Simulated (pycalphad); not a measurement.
An equivalent pycalphad script:

```python
from pycalphad import Database, equilibrium, calculate, variables as v
import numpy as np
db = Database('COST507.tdb')
comps = ['ZN', 'MG', 'VA']
phases = ['HCP_A3', 'HCP_ZN', 'LAVES_C14', 'LIQUID', 'MG2ZN11', 'MG2ZN3', 'MG7ZN3', 'MGZN', 'MGZN2']
eq = equilibrium(db, comps, phases, {v.X('MG'): 0.252, v.T: np.arange(1150, 349, -25), v.P: 101325, v.N: 1}, output=['HM', 'SM'])
```

All values are pycalphad results on the COST 507 light-alloy database (1999) (1 atm), not direct measurements. The database dates from 1999; later assessments differ in places, in temperatures and in the compounds included. Amounts are mole fractions of atoms. Kinetics are ignored, which matters at the lower temperatures.

Results at three of the temperatures:

```
T = 1000.00 K, P = 101325 Pa, N = 1 mol of atoms
G = -63536 J/mol, H = 23338 J/mol, S = 86.87 J/(mol K)  (SER reference)
chemical potentials (J/mol): Zn -62757, Mg -65850
phase             fraction      x(Zn)      x(Mg)
LIQUID              1.0000     0.7480     0.2520
```

```
T = 550.00 K, P = 101325 Pa, N = 1 mol of atoms
G = -31645 J/mol, H = -2319 J/mol, S = 53.32 J/(mol K)  (SER reference)
chemical potentials (J/mol): Zn -25486, Mg -49926
phase             fraction      x(Zn)      x(Mg)
LAVES_C14           0.5522     0.6684     0.3316
MG2ZN11             0.4478     0.8462     0.1538
```

```
T = 400.00 K, P = 101325 Pa, N = 1 mol of atoms
G = -24267 J/mol, H = -6391 J/mol, S = 44.69 J/(mol K)  (SER reference)
chemical potentials (J/mol): Zn -17454, Mg -44490
phase             fraction      x(Zn)      x(Mg)
LAVES_C14           0.5476     0.6669     0.3331
MG2ZN11             0.4524     0.8462     0.1538
```

Changes of the phase set, refined by bisection:

```
T (K)        phases above         phases below
-----  ------------------  -------------------
846.7              liquid   LAVES_C14 + liquid
654.4  LAVES_C14 + liquid  LAVES_C14 + MG2ZN11
```

Database names, with the compositions (at.%) that they take in these runs: LAVES_C14: Zn 67 Mg 33; MG2ZN11: Zn 85 Mg 15.
